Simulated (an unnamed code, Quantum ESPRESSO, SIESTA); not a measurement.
**Code comparison for CaPbF6 (P1, 8 atoms in the cell)**

Self-consistent single point, at a second geometry (lattice scaled by 0.98). First geometry:

```
CELL_PARAMETERS angstrom
      0.00000     4.31698     4.31698
      4.31698     0.00000     4.31698
      4.31698     4.31698     0.00000
ATOMIC_POSITIONS crystal
  Ca 0.49712 0.49737 0.50273
  Pb 0.00286 0.00394 0.99268
  F  0.76011 0.75670 0.24220
  F  0.23339 0.24173 0.76101
  F  0.23374 0.76014 0.76066
  F  0.76277 0.23862 0.24388
  F  0.76050 0.24299 0.75617
  F  0.24951 0.75851 0.24069
```

Shared settings, as the unnamed code writes them: kpoints.mp_grid.grid = 3 3 3; scf.occupations.method = fermi_dirac; scf.occupations.width = 0.0007 Ry. Potentials and cutoffs stand in the table.

```csv
code,model,ΔF from the first geometry (meV/atom),pressure (GPa),largest force (eV/Å),gap on the mesh (eV),cutoff
unnamed code,"PBEsol, PAW files made with PBE",13.6,4.00,1.912,4.088,30.9 Ry
Quantum ESPRESSO,"PBEsol, GBRV 1.5 ultrasoft (PBESOL) pseudopotentials",11.4,3.65,1.879,4.053,40 Ry
SIESTA,"GGA PBEsol, numerical atomic orbitals TZP, PseudoDojo PBEsol standard norm-conserving potentials (rewritten from UPF to PSML)",11.4,4.15,2.166,3.643,grid 350 Ry
```

Size of the force on each atom (eV/Å): Sizes of forces hide their directions.

```tsv
code	Ca1	Pb2	F3	F4	F5	F6	F7	F8
unnamed code	0.228	1.912	0.083	1.324	0.755	0.105	0.540	0.438
Quantum ESPRESSO	0.225	1.879	0.135	1.239	0.683	0.051	0.471	0.491
SIESTA	0.242	2.166	0.250	1.354	0.717	0.081	0.453	0.769
```

Gaps are read on the mesh.

On the unnamed code's run: spin-orbit coupling is off.

The spread over the programs that give each value: ΔF from the first geometry within 2.2 meV/atom; pressure within 0.50 GPa; largest force within 0.287 eV/Å; gap on the mesh within 0.445 eV.

SIESTA uses small atom-centred bases, whose incompleteness enters pressures, forces and empty levels differently from a plane-wave cutoff. The unnamed code's pressure is given at a fixed set of plane waves, as the other plane-wave codes print theirs; with its correction for the finite basis it is 4.30 GPa (the shift of 0.29 GPa shows how far the cutoff is from converged). In the gap, SIESTA (by 0.427) lies more than 0.12 eV from the median of the plane-wave programs. In the force vectors, SIESTA (by 0.306) lies more than 0.08 eV/Å from the median of the plane-wave programs.

The starting cell comes from a database of computed structures (which also holds hypothetical and non-ambient phases and stackings), without a prior relaxation at this level. Its atoms were displaced at random from the sites of space group no. 225. For this run, on top of that: lattice scaled by 0.98.

Left out of this page: CP2K (unsound by tests on forces, stress, charge or solver warnings).

Keys are those of the unnamed code.
